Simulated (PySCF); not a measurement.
Gas-phase reaction: VOCl3 + 3 F2 ⇌ VOF3 + 3 ClF

Computed with PySCF and rigid-rotor harmonic-oscillator thermochemistry at 1 bar. † marks an energy on the PBE0/def2-TZVP geometry and frequencies; other levels use their own. MP2 and CCSD(T) freeze the core. All species are closed-shell singlets. MP2 isn't extrapolated to the basis-set limit; its ΔH°(298 K) is -647.8 kJ in def2-SVP and -671.5 kJ in def2-TZVPP. CCSD(T) isn't extrapolated to the basis-set limit; its ΔH°(298 K) is -654.3 kJ in def2-SVP and -702.4 kJ in def2-TZVPP. The harmonic model lacks anharmonicity and excited electronic states, which grow with temperature; levels with a mode under 35 cm⁻¹ are left out. Warning, large T1 diagnostic: VOCl3, VOF3 (CCSD(T)/def2-SVP†).

```
level               ΔE electronic, kJ  ΔH°(298 K), kJ  ΔS°(298 K), J/K  ΔG°(1200 K), kJ
------------------  -----------------  --------------  ---------------  ---------------
BLYP/def2-TZVP†                  -720            -719               11             -731
CCSD(T)/def2-SVP†                -655            -654               11             -666
HF/def2-TZVP†                    -826            -826               11             -838
M06-2X/def2-TZVP†                -759            -758               11             -770
MP2/def2-TZVPP†                  -672            -672               11             -684
PBE/def2-TZVP†                   -702            -701               11             -714
PBE0/def2-SVP†                   -663            -662               11             -674
PBE0/def2-TZVP                   -723            -723               11             -735
r2SCAN/def2-TZVP†                -709            -709               11             -721
ωB97M-V/def2-TZVP†               -743            -742               11             -754
```
ΔH° is lowest at HF/def2-TZVP† and highest at CCSD(T)/def2-SVP†. No reference value is set beside these.
